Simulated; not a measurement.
## Nb2NOF MXene monolayer in a perpendicular field

What dipole does a perpendicular field induce in the Nb2NOF MXene monolayer? A positive field points along +c.

Program: an electronic-structure code. Level of theory: plane-wave DFT, PBE-D3(BJ), built-in PAW (set soft_1); PAW set soft_1. Results are calculated unless marked as measured.

This is a report of a sequence of runs, with most program output left out.

### 1. Starting point

The cell holds 5 atoms: 1 F, 2 Nb, 1 N and 1 O. Its edges and angles: a = 3.079 Å, b = 3.079 Å, c = 40.227 Å, α = 90.0°, β = 90.0°, γ = 120.0°. Vacuum lies along c.

### 2. Relaxation

The starting cell is a guess, so the in-plane lattice and the atoms are relaxed first, with the slab cut off from its images along the normal.

The input, input.yaml:

```yaml
crystal:
  lattice:
    - [3.079076, 0.0, 0.0]
    - [-1.539538, 2.6665580362, 0.0]
    - [0.0, 0.0, 40.2268703439]
  atoms:
    - { symbol: F, position: [0.3333333333, 0.6666666667, 0.4424903018] }
    - { symbol: Nb, position: [0.6666666667, 0.3333333333, 0.4676689242] }
    - { symbol: "N", position: [0.0, 0.0, 0.4978706611] }
    - { symbol: Nb, position: [0.3333333333, 0.6666666667, 0.5280723981] }
    - { symbol: O, position: [0.6666666667, 0.3333333333, 0.5575096982] }
  periodic: [true, true, false]
kpoints:
  mp_grid: { grid: [12, 12, 1] }
hamiltonian:
  xc: pbe
  dispersion: d3bj
  pseudopotentials: { kind: paw, paw: { folder: soft_1 } }
scf:
  occupations: { method: fermi_dirac, width: 0.05 }
  convergence: { dr2_threshold: 1.0e-09 }
relax:
  f_tol: 0.004
  max_steps: 90
  cell: {}
output:
  write_potential: true
  write_density: true
  volumetric_format: npy
```

Started as:

```sh
$ dft run input.yaml --threads 2 --pin off --max-ram 3072MiB --backend cpu --events-out ev --progress --plain --runs-dir out
```

It took 84 s on 2 threads of Intel Xeon Platinum 8375C at 2.90GHz (Ice Lake), shared host; peak memory 0.82 GiB; 2.7 min of CPU time.

Relaxation path:

```tsv
step	energy less that of the first step (eV)	largest force component (eV/Å)	volume (Å³)
1	0.0000	7.0740	330.28
2	-1.2818	1.3528	342.93
3	-1.4031	0.4961	340.12
4	-1.4119	0.2632	342.52
5	-1.4145	0.0454	343.48
6	-1.4146	0.0173	343.34
7	-1.4146	0.0007	343.40
8*	-1.4208	0.0014	343.40
9	-1.4207	0.0043	343.82
10	-1.4207	0.0010	343.81
11*	-1.4208	0.0010	343.81
```

Relaxation steps marked * repeat the geometry before them on a plane-wave basis chosen anew for their cell, so energy and pressure can jump there.

Forces are held to the 6 operations that the run works with; a distortion that breaks them can't arise in this run.

```tsv
cell as run	before	after	change
a (Å)	3.079	3.141	+2.0 %
b (Å)	3.079	3.141	+2.0 %
```

The atoms that moved most (Å, along periodic axes as changes of fractional coordinates times the final cell, across vacuum about the mean position):

```tsv
atom	dx	dy	dz	length
Nb2	0.000	0.000	0.200	0.200
F1	0.000	0.000	-0.194	0.194
O5	0.000	0.000	-0.093	0.093
N3	0.000	0.000	0.043	0.043
Nb4	0.000	0.000	0.043	0.043
```

Final coordinates:

```xyz
5
Lattice="3.1415 0.0000 0.0000 -1.5707 2.7206 0.0000 0.0000 0.0000 40.2269" Properties=species:S:1:pos:R:3
F     0.0000    1.8137   17.6062
Nb    1.5707    0.9069   19.0129
N     0.0000    0.0000   20.0711
Nb    0.0000    1.8137   21.2857
O     1.5707    0.9069   22.3343
```

This step gave:

- energy at zero smearing: -10869.5129 eV

The lattice constant a goes from 3.079 to 3.141 Å.

### 3. Single point, field 0

A sawtooth potential applies the field, turning back in the middle of the vacuum. With the dipole correction the typed value is the field outside the slab. The induced dipole is small, so the SCF threshold is tight.

The cell differs from the one that the last finished run ended in (c 40.227 → 22.728 Å).

The input, input.yaml:

```yaml
crystal:
  lattice:
    - [3.1414955952, 0.0, 0.0]
    - [-1.5707477976, 2.7206149913, 0.0]
    - [0.0, 0.0, 22.7281501127]
  atoms:
    - { symbol: F, position: [0.3333333333, 0.6666666667, 0.395984713] }
    - { symbol: Nb, position: [0.6666666667, 0.3333333333, 0.4578797135] }
    - { symbol: "N", position: [0.0, 0.0, 0.5044355484] }
    - { symbol: Nb, position: [0.3333333333, 0.6666666667, 0.557879761] }
    - { symbol: O, position: [0.6666666667, 0.3333333333, 0.604015287] }
kpoints:
  mp_grid: { grid: [18, 18, 1] }
  band_path:
    path: [[0, 0, 0], [0.5, 0, 0], [0.33333333, 0.33333333, 0], [0, 0, 0]]
    npoints: 16
hamiltonian:
  xc: pbe
  dispersion: d3bj
  pseudopotentials: { kind: paw, paw: { folder: soft_1 } }
scf:
  occupations: { method: fermi_dirac, width: 0.02585 }
  convergence: { dr2_threshold: 1.0e-10 }
efield:
  axis: 3
  dipole_correction: true
  ramp_position: 0.97
  ramp_width: 0.06
  amplitude: 0
output:
  dos: { projected: true, e_range: [-6, 5] }
  write_potential: true
  write_density: true
  volumetric_format: npy
  elf: true
```

It took 16 s on 2 threads; peak memory 0.73 GiB.

This step gave:

| Quantity | Value |
| --- | --- |
| energy at zero smearing | -10869.5056 eV |
| work function, upper face | 5.393 eV |
| work function, lower face | 4.482 eV |
| dipole along the normal | -0.04304 e·Å |
| step between the vacuum levels | 0.9113 eV |

Running mean over a fixed 2.7 Å (it still follows the layers) of the planar mean; the ramp of the sawtooth is left out. The electron's electrostatic potential energy less the Fermi level by z:

z (Å), electron's electrostatic potential energy less the Fermi level (eV) and a bar from the least value:
```
        3        4.5 #############################
        4        4.5 #############################
        5        4.5 #############################
        6        4.5 #############################
        7        4.3 ############################
        8        1.3 ########################
        9       -5.0 ###############
       10      -12.1 ####
       11      -14.4 #
       12      -14.8 
       13      -11.9 ####
       14       -4.9 ###############
       15        2.8 ##########################
       16        5.3 ##############################
       17        5.4 ##############################
       18        5.4 ##############################
       19        5.4 ##############################
```

The density of states has structure finer than the step of the table below, so its rows give means over 0.2 eV, whole bins alone (the curve runs from -6 to 1.53 eV). Peaks (eV: height): -5.67: 3.83, -4.84: 16.6, -4.46: 11.1, -4.18: 6.51, -2.39: 4.29, 1.20: 7.75, 1.44: 13.3.

The density of states by energy, zero at the Fermi level; means over each step:

```tsv
energy (eV)	density of states (states/eV a cell)
-5.8	2.34
-5.6	2.63
-5.4	1.08
-5.2	0.296
-5.0	0.852
-4.8	8.52
-4.6	3.45
-4.4	4.62
-4.2	2.53
-4.0	0
-3.8	0
-3.6	0
-3.4	0
-3.2	0
-3.0	0
-2.8	0
-2.6	0
-2.4	1.74
-2.2	2.21
-2.0	2.09
-1.8	2.26
-1.6	1.10
-1.4	1.45
-1.2	1.62
-1.0	1.19
-0.8	1.01
-0.6	1.16
-0.4	2.05
-0.2	1.29
0.0	1.31
0.2	1.20
0.4	1.23
0.6	1.35
0.8	1.73
1.0	4.05
1.2	5.24
1.4	5.80
```

Projected DOS per atom over height of the atomic layer and energy from the Fermi level. Layers: F Nb N Nb O from below.

Ten even steps from '_' (0.00 states/eV) to '@' (4.17 states/eV), each cell a mean:
```
__==..++__
__==__==__
__..__..__
__..______
__..______
__::__..__
__..______
__..______
__..__..__
__..__..__
__::__....
__..____..
__________
__________
__________
__________
________..
____..__**
____..::@@
__________
________..
______..::
```
Columns: height of the atomic layer (Å) from 9 to 13.7 (not evenly spaced); rows upwards: energy from the Fermi level (eV) from -5.96 to 1.51.

Electronic bands along the path, in eV, zero at the Fermi level:

```tsv
point	band 19	band 20	band 21	band 22	band 23	band 24	band 25	band 26
Γ	-4.58	-4.53	-1.55	-1.55	-0.40	1.11	1.11	1.20
halfway	-4.85	-4.33	-2.20	-0.43	-0.37	1.14	1.73	1.86
M	-4.93	-4.61	-2.42	0.98	1.16	1.27	1.99	2.37
halfway	-4.82	-4.44	-2.06	0.27	0.52	1.38	1.99	2.28
K	-4.64	-4.56	-0.95	-0.71	-0.28	1.47	1.81	2.36
halfway	-4.88	-4.27	-1.76	-1.46	0.63	1.51	1.57	1.82
Γ	-4.58	-4.53	-1.55	-1.55	-0.40	1.11	1.11	1.20
```

Electrostatic potential energy in the ca plane at fractional y = 0.333, with atoms of Nb and O within 0.2 Å of it. With pseudopotentials it is smooth inside the atoms' cores, unlike the true potential.

Ten even steps from '0' (-46 eV) to '9' (6 eV), each cell a mean:
```
99999999999863125788778789999999999999999999
99999999998730001688884127999999999999999999
99999999998720000688882015999999999999999999
99999999998740002788885237999999999999999999
99999999999874336888778789999999999999999999
99999999999887778876557899999999999999999999
99999999999988888876446899999999999999999999
99999999999887778887667899999999999999999999
```
Columns run along c (16.0 Å, from fractional 0.23 to 0.93 of the cell; values clipped at the 3rd and 97th percentile), rows up along a (3.1 Å). Atoms in or near the plane, at fractional coordinates: Nb at (0.46, 0.67), O at (0.60, 0.67).

Valence density in the ca plane at fractional y = 0.333, with atoms of Nb and O within 0.2 Å of it. It is the smooth field of the valence electrons, not physical close to the nuclei.

Ten steps, logarithmic in the rise over the least value, from '0' (0.0 e/Å³) to '9' (7.5 e/Å³), each cell a mean:
```
00000000000000001234676433334554210000000000
00000000000000000147898632235887420000000000
00000000000000000148998642236998520000000000
00000000000000000147888533235787410000000000
00000000000000001224665433334554210000000000
00000000000000012332334444454322100000000000
00000000000000013332233444554321000000000000
00000000000000012333344444444332100000000000
```
Columns run along c (16.0 Å, from fractional 0.13 to 0.83 of the cell), rows up along a (3.1 Å). Atoms in or near the plane, at fractional coordinates: Nb at (0.46, 0.67), O at (0.60, 0.67).

ELF in the ca plane at fractional y = 0.333, with atoms of Nb and O within 0.2 Å of it. It is the smooth field of the valence electrons, not physical close to the nuclei.

Ten even steps from '0' (0.00) to '9' (0.84), each cell a mean:
```
00000000000000000001112675333112688752000000
00000000000000000000017878622226989974100000
00000000000000000000038726832237847985100000
00000000000000000000016878522225889974100000
00000000000000000011212564233212578742000000
00000000000000000124531122453233222100000000
00000000000000000135652124663244200000000000
00000000000000000024431122453222123210000000
```
Columns run along c (16.0 Å, from fractional 0.07 to 0.78 of the cell), rows up along a (3.1 Å). Atoms in or near the plane, at fractional coordinates: Nb at (0.46, 0.67), O at (0.60, 0.67).

The work function of the upper face is 5.39 eV.

### 4. Atoms held, field 0.1 V/Å

input.yaml: that of step 3 with these lines changed.

```diff
@@ -26,7 +26,6 @@
   dipole_correction: true
-  ramp_position: 0.97
-  ramp_width: 0.06
-  amplitude: 0
+  ramp_position: 0.934
+  ramp_width: 0.132
+  amplitude: 0.1
 output:
-  dos: { projected: true, e_range: [-6, 5] }
   write_potential: true
@@ -34,2 +33 @@
   volumetric_format: npy
-  elf: true
```

Elapsed: 15 s, on 2 threads; peak memory 0.65 GiB.

The dipole is -0.0176 e·Å, 0.0254 e·Å from its value without field.

### 5. Atoms held, field -0.1 V/Å

input.yaml: that of step 4 with these lines changed.

```diff
@@ -28,3 +28,3 @@
   ramp_width: 0.132
-  amplitude: 0.1
+  amplitude: -0.1
 output:
```

Run time: 15 s. Hardware: 2 threads; peak memory 0.66 GiB; 30 s of CPU time.

The dipole is -0.0685 e·Å, -0.0254 e·Å from its value without field.

### 6. Response, atoms held

This step: plane-wave DFT, PBE-D3(BJ), built-in PAW (set soft_1); response to a field along the normal, atoms held; PAW set soft_1.

The dipoles give the slope, and the difference of two potentials shows where the field is screened.

Numbers from this step:

```
equivalent conductor thickness p/(ε₀AE) : 5.385 Å
distance between the outer atoms        : 4.728 Å
```

The dipole of the cell by applied field:

```tsv
applied field (V/Å)	dipole of the cell (e·Å)
-0.1000	-0.0685
0.0000	-0.0430
0.1000	-0.0176
```

Local field over the applied field, running mean. From the potentials at -0.1 and 0.1 V/Å; running mean over 2.5 Å. Table of local field over applied field by z:

z (Å), local field over applied field and a bar:
```
      4.5      1.000 ##############################
      5.0      1.000 ##############################
      5.5      0.999 ##############################
      6.0      0.996 ##############################
      6.5      0.985 ##############################
      7.0      0.951 #############################
      7.5      0.869 ##########################
      8.0      0.747 ######################
      8.5      0.601 ##################
      9.0      0.446 #############
      9.5      0.292 ########
     10.0      0.172 #####
     10.5      0.089 ##
     11.0      0.041 #
     11.5      0.014 
     12.0      0.018 
     12.5      0.052 #
     13.0      0.128 ###
     13.5      0.250 #######
     14.0      0.414 ############
     14.5      0.590 ##################
     15.0      0.754 #######################
     15.5      0.884 ##########################
     16.0      0.958 #############################
     16.5      0.987 ##############################
     17.0      0.996 ##############################
     17.5      0.999 ##############################
     18.0      1.000 ##############################
     18.5      1.000 ##############################
```

Electrons, planar mean, per unit field. Table of induced electron density by z:

```tsv
z (Å)	induced electron density (e/Å³ per V/Å)
4.12	1.5e-7
4.55	3.5e-7
4.97	1.0e-6
5.26	2.0e-6
5.68	6.2e-6
6.11	1.9e-5
6.53	5.8e-5
6.82	1.2e-4
7.24	3.6e-4
7.67	0.00100
8.10	0.00238
8.38	0.00327
8.81	0.00160
9.23	0.00188
9.66	6.1e-4
9.94	0.00113
10.37	0.00143
10.80	5.7e-4
11.22	3.3e-4
11.51	-3.8e-4
11.93	-5.7e-4
12.36	-1.3e-4
12.78	-4.3e-4
13.07	-1.2e-4
13.49	-0.00216
13.92	-0.00188
14.35	-0.00367
14.63	-0.00302
15.06	-0.00147
15.48	-5.9e-4
15.91	-2.2e-4
16.19	-1.1e-4
16.62	-3.6e-5
17.05	-1.2e-5
17.47	-3.7e-6
17.76	-1.8e-6
18.18	-5.7e-7
18.61	-2.0e-7
```

By hand: between -0.1 and 0.1 V/Å the dipole changes by 0.05087 e·Å, a slope of 0.2544 e·Å²/V. A perfect conductor of thickness t has p = ε₀AEt, so t = 180.95 × 0.2544 / 8.547 = 5.39 Å (e/ε₀ = 180.95 V·Å, A in Å²).

The induced dipole is that of a conductor 5.39 Å thick.

### 7. Summary of results

```
gap without field                          : none
work function, upper face                  : 5.39 eV
step between the vacuum levels             : 0.911 eV
equivalent conductor thickness, atoms held : 5.39 Å
```

The induced dipole equals that of a perfect conductor 5.39 Å thick, while the outer atoms lie 4.73 Å apart. The two faces differ: the vacuum level above lies 0.91 eV higher than the one below. There is no gap over 0.03 eV, with or without the field. The main runs have no spin polarisation; a magnetic state could lie lower and would change these results. Spin-orbit coupling is left out. The MXene's terminations sit over the metal atoms of its far layer; the site over carbon or nitrogen, which some compounds prefer, was not run.

[Logs are printed without paths, hosts, clocks, repeated set-up lines and the standing remarks that a program may print on its own settings, such as how far it seeks lower states.]

[Hosts, paths, dates, database ids (printed as entryN), source tags and the programs' standing remarks are cut or masked in the printed files.]

[Maps of the electrostatic potential energy from the program leave out the sawtooth potential of an applied field or a dipole correction, so their vacuum need not be flat; planar profiles and work functions include it.]

[The density of states shown here was stored with 400 of the rows of the run's finer table, so its peaks can read low, often by over a quarter, or be missed, and its means over a window can be off by a tenth or more.]
